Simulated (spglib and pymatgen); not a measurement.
# Rb$_{3}$GdF$_{6}$ structure problem

```
CELL_PARAMETERS angstrom
      0.00000     4.81652     4.81652
      4.81652     0.00000     4.81652
      4.81652     4.81652     0.00000
ATOMIC_POSITIONS crystal
  Rb 0.25000 0.25000 0.25000
  Rb 0.75000 0.75000 0.75000
  Rb 0.50000 0.50000 0.50000
  Gd 0.00000 0.00000 0.00000
  F  0.77148 0.22852 0.22852
  F  0.22852 0.77148 0.77148
  F  0.22852 0.77148 0.22852
  F  0.77148 0.22852 0.77148
  F  0.22852 0.22852 0.77148
  F  0.77148 0.77148 0.22852
```

Question: Give the reciprocal lattice vectors (with 2π) and the volume of the Brillouin zone.

Answer: rows in 1/Å:
```
-0.6523   0.6523   0.6523
 0.6523  -0.6523   0.6523
 0.6523   0.6523  -0.6523
```

Zone volume 1.110 Å⁻³.

Question: How many irreducible k-points remain of a Γ-centred 8×8×8 mesh, with time reversal?

Answer: 29 of 512.

Question: Give a standard band path and its points in this reciprocal basis.

Answer: One answer among several that fit: the path of Hinuma et al. (seekpath, lattice type cF2): Γ–X, X–U, K–Γ, Γ–L, L–W, W–X.

```tsv
point	k1	k2	k3
Γ	0.0000	0.0000	0.0000
X	0.5000	0.0000	0.5000
U	0.6250	0.2500	0.6250
K	0.3750	0.3750	0.7500
L	0.5000	0.5000	0.5000
W	0.5000	0.2500	0.7500
```

Structure: Materials Project mp-1205532, relaxed with DFT. (spglib and pymatgen; tolerance 0.01 Å.)
